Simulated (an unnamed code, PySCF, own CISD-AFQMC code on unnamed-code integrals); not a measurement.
H3AlB, SMILES `[BH2][AlH-]` (singlet; the order of the spin states depends on the level) (charge -1, multiplicity 1). This singlet lies 0.14 eV below the relaxed triplet at the level B3LYP-D3(BJ)/def2-TZVPD (PySCF); other levels give the other order.

Z-matrix (Å, degrees):
```
B
H 1 1.2151
H 1 1.2154 2 111.91
Al 1 2.0548 2 121.67 3 154.54
H 4 1.6446 1 119.80 2 104.08
```
Charge -1, spin multiplicity 1.

Frozen-core correlation energies in aug-cc-pVDZ at a geometry from B3LYP-D3(BJ)/def2-TZVPD, on an HF energy of -268.26773 Ha (<S^2> = 0.00, restricted and unstable towards unrestricted orbitals). Wave-function levels are from the unnamed code, the walk from an own CISD-AFQMC code on the unnamed code integrals (time step 0.005/Ha, trial state from CCSD amplitudes, largest double 0.06).

```csv
level,correlation energy (mHa)
MP2,-172.2
CCSD,-212.6
CCSD(T),-221.7
CCSDT(Q),-224.1
```

**Question.** What correlation energy does phaseless AFQMC give, and where does it lie among these levels?

**Answer.** -223.1 ± 0.3 mHa (one standard error). AFQMC minus each level: MP2 -50.9 mHa, CCSD -10.4 mHa, CCSD(T) -1.3 mHa, CCSDT(Q) +1.1 mHa.
